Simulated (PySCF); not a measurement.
Gas-phase reaction: C3H4 (cyclic) ⇌ C3H4 (allene)

Energies from PySCF, thermal terms from the rigid-rotor harmonic-oscillator model, ideal gas at 1 bar. 'Table' is the NASA 1993 thermochemical table (part measured, part estimated). † marks an energy on the PBE0/def2-TZVP geometry and frequencies; other levels use their own. MP2 and CCSD(T) freeze the core. All species are closed-shell singlets. B3LYP is the form with VWN-RPA correlation. MP2 isn't extrapolated to the basis-set limit. CCSD(T) isn't extrapolated to the basis-set limit. The table's entry may be an old estimate for C3H4 (cyclic) (not checked at source).

```
level                ΔH°(298 K), kJ
-------------------  --------------
table                         -86.2
B3LYP/def2-TZVP†                [?]
CCSD(T)/def2-SVP†             -86.0
CCSD(T)/def2-TZVPP†           -94.9
HF/def2-TZVP†                -107.8
MP2/def2-SVP†                   [?]
PBE/def2-SVP                    [?]
PBE/def2-TZVP†                -95.5
PBE0/def2-TZVP                  [?]
r2SCAN/def2-TZVP†             -99.6
LDA/def2-TZVP†                -86.8
```

Q: Some entries are withheld; supply them.

A: 
- B3LYP/def2-TZVP†, ΔH°(298 K), kJ: -109.6
- MP2/def2-SVP†, ΔH°(298 K), kJ: -71.3
- PBE/def2-SVP, ΔH°(298 K), kJ: -85.2
- PBE0/def2-TZVP, ΔH°(298 K), kJ: -88.3
